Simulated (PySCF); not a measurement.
Gas-phase reaction: 2 Al2O + 6 Cl2 ⇌ 4 AlCl3 + O2

Energies from PySCF (xtb for GFN2), thermal terms from the rigid-rotor harmonic-oscillator model, ideal gas at 1 bar. The comparison is the NASA 1993 polynomial table, which mixes measured and estimated data. After a fit of one offset per element over all species, the range-separated, M06-2X, PBE0/def2-QZVP and CCSD(T)/def2-TZVPP enthalpies, where run, lie to one side of the table for Al2O (-34 kJ/mol): a fault of the table's entry, another state or a shared error of the levels is possible; this was not checked at source. S°(298 K) at PBE0/def2-TZVP differs from the NASA 1993 table for Al2O (+6 J/mol/K); whether the harmonic model or the table's entry is off was not settled. † marks an energy on the PBE0/def2-TZVP geometry and frequencies; other levels use their own. 6-31G* has spherical d functions here. Open shells (unrestricted): O2 (multiplicity 3); the rest are closed-shell singlets. GFN2 has no spin-polarisation term. The harmonic model lacks anharmonicity and excited electronic states, which grow with temperature; levels with a mode under 35 cm⁻¹ are left out. Soft modes under 120 cm⁻¹ make the harmonic entropy rough for Al2O. The table's entry may be an old estimate for Al2O, AlCl3 (not checked at source).

log10 K (1 bar standard state):

```
T (K)  table  GFN2-xTB  HF/6-31G*  PBE/def2-SVP  PBE/def2-TZVP†
-----  -----  --------  ---------  ------------  --------------
500    194.2     163.0      227.7         201.4           184.9
600    158.6     132.7      186.3         164.4           150.7
1200    69.7      57.0       83.1          72.2            65.5
1400    57.1      46.2       68.4          59.0            53.4
1600    47.6      38.2       57.4          49.2            44.3
```
Ten kJ in ΔG° is worth 1.04 decades in K at 500 K and 0.33 at 1600 K.
